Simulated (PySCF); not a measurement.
Gas-phase reaction: TaOCl3 + 2 ClO → TaCl5 + O3

Method: PySCF energies (xtb for GFN2) plus ideal-gas RRHO corrections (1 bar). † marks an energy on the PBE0/def2-TZVP geometry and frequencies; other levels use their own. Open shells (unrestricted): ClO (multiplicity 2); the rest are closed-shell singlets. GFN2 has no spin-polarisation term. Spin-orbit splitting is ignored; it lowers the true energy and changes the entropy of ClO. B3LYP is the form with VWN-RPA correlation. Ta: scalar-relativistic def2 core potential, no spin-orbit coupling. Strong static correlation: O3.

| level | ΔH°(298 K), kJ |
|---|---|
| B3LYP/def2-TZVP† | [?] |
| BLYP/def2-TZVP† | -18 |
| GFN2-xTB | [?] |
| M06-2X/def2-TZVP† | -4 |
| PBE/def2-TZVP† | -65 |
| PBE0/def2-SVP† | [?] |
| ωB97M-V/def2-TZVP† | -23 |

Problem. Fill in the missing entries.

Solution. 
- B3LYP/def2-TZVP†, ΔH°(298 K), kJ: 3
- GFN2-xTB, ΔH°(298 K), kJ: -307
- PBE0/def2-SVP†, ΔH°(298 K), kJ: -93
